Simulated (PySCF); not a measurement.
Gas-phase reaction: 2 Li + 2 Cl ⇌ Li₂Cl₂

Method: PySCF energies plus ideal-gas RRHO corrections (1 bar). 'Table' is the NASA 1993 thermochemical table (part measured, part estimated). † marks an energy on the PBE0/def2-TZVP geometry and frequencies; other levels use their own. CCSD(T) freezes the core. 6-31G* has spherical d functions here. Open shells (unrestricted): Li (multiplicity 2), Cl (multiplicity 2, electronic degeneracy 6); the rest are closed-shell singlets. Spin-orbit splitting is ignored; it lowers the true energy and changes the entropy of Cl. B3LYP is the form with VWN-RPA correlation. For Li the outer core is correlated in a valence basis, which is rough. For this reaction the table lies outside the span of B3LYP, CCSD(T), M06-2X, MP2, PBE0, r2SCAN, ωB97M-V, ωB97X-V in their largest bases here; which side is off was not settled. CCSD(T) isn't extrapolated to the basis-set limit; its ΔH°(298 K) is -1059.8 kJ in def2-SVP and -1102.3 kJ in def2-TZVPP. The harmonic model lacks anharmonicity and excited electronic states, which grow with temperature; levels with a mode under 35 cm⁻¹ are left out. The table's entry may be an old estimate for Li₂Cl₂ (not checked at source).

ΔH° and ΔS° at 298 K: table -1160 kJ, -319 J/K; B3LYP/def2-TZVP† -1106 kJ, -323 J/K; CCSD(T)/def2-SVP† -1060 kJ, -323 J/K; CCSD(T)/def2-TZVPP† -1102 kJ, -323 J/K; HF/6-31G* -888 kJ, -321 J/K.

With the heat capacities included, give log10 K at 500, 1200, 1400, 1600, 2500 K for each.


```csv
T (K),table,B3LYP/def2-TZVP†,CCSD(T)/def2-SVP†,CCSD(T)/def2-TZVPP†,HF/6-31G*
500,104.4,98.6,93.8,98.2,75.9
1200,33.5,31.1,29.0,30.9,21.7
1400,26.3,24.2,22.4,24.0,16.1
1600,20.8,19.0,17.5,18.9,12.0
2500,7.1,6.0,5.0,5.9,1.5
```
Ten kJ in ΔG° is worth 1.04 decades in K at 500 K and 0.21 at 2500 K. Holding ΔH° and ΔS° at their 298 K values would give 7.6 (table), 6.2 (B3LYP/def2-TZVP†), 5.3 (CCSD(T)/def2-SVP†) at 2500 K.
